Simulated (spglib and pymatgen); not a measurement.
Film: La(CoAs)2, I4/mmm (No. 139), a = b = 4.0867 Å, c = 10.2890 Å, α = β = γ = 90.00°.

Substrate: CaF2, Fm-3m (No. 225), a = b = c = 5.5160 Å, α = β = γ = 90.00°; face (111).

**Question.** Find a small coincidence cell for low-index faces of La(CoAs)2 on CaF2 (111), and its misfit.

**Answer.** Several could match; the one computed here: lattice matching after Zur and McGill, cells up to 250 Å², about 3 % in length and 1 % in angle, strain as put on the film; geometry alone, chemistry at the interface ignored.

```tsv
film face	film meshes	substrate meshes	area (Å²)	side 1 (Å)	side 2 (Å)	angle (°)	strain 1 (%)	strain 2 (%)
(001)	12	15	197.6	11.70	17.87	70.9	+1.2	-2.2
(100)	none	–	–	–	–	–	–	–
(110)	6	14	184.5	10.32	17.87	90.0	+0.3	+3.1
(101)	none	–	–	–	–	–	–	–
```

CaF2: Coordinates from mp-2741 of the Materials Project (computed, not measured).

Structure: Materials Project mp-569674, relaxed with DFT. Analysis: spglib and pymatgen, 0.01 Å.
